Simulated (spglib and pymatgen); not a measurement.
This cell was written in a non-standard basis with a shifted origin.

```xyz
11
Lattice="-0.9527 8.9398 2.5494 -7.6416 2.6377 4.6877 -5.3743 1.2023 7.5497" Properties=species:S:1:pos:R:3 pbc="T T T"
Er    -3.1415     2.9710     3.5680
Er    -4.9912     5.9359     6.5204
Er    -7.6226     4.0750     7.6717
Er    -7.3821     7.2568     9.0770
Er    -3.6771     8.7304     4.1918
Er   -12.1274     4.9102    11.6594
Er    -6.2398     9.2711     6.4933
Ir   -11.0835    11.9012    11.6496
Ir    -7.7661     6.5835     6.3544
Te    -9.8679     7.0390    10.9371
Te    -8.3374    10.2669     8.6544
```

Q: Determine the space group and list the independent atoms.

A: Orthorhombic, point group mm2, Pearson symbol oI22; the primitive cell holds 11 atoms. Sites, in one of the equivalent choices of origin:

Space group Imm2 (No. 44); a = 3.923 Å, b = 15.649 Å, c = 9.436 Å, α = β = γ = 90.00°

| atom | site | symmetry | x | y | z |
|---|---|---|---|---|---|
| Er | 4d | m.. | 0.0000 | 0.1319 | 0.5850 |
| Er | 4d | m.. | 0.0000 | 0.3154 | 0.3755 |
| Er | 4d | m.. | 0.5000 | 0.1462 | 0.2326 |
| Er | 2a | mm2 | 0.0000 | 0.0000 | 0.0004 |
| Te | 2b | mm2 | 0.0000 | 0.5000 | 0.2365 |
| Te | 2a | mm2 | 0.0000 | 0.0000 | 0.3382 |
| Ir | 4d | m.. | 0.0000 | 0.2378 | 0.0739 |

The structure is the DFT-relaxed one (GGA, GGA+U or r2SCAN) of Materials Project entry mp-1206617. Analysis: spglib and pymatgen, 0.01 Å.
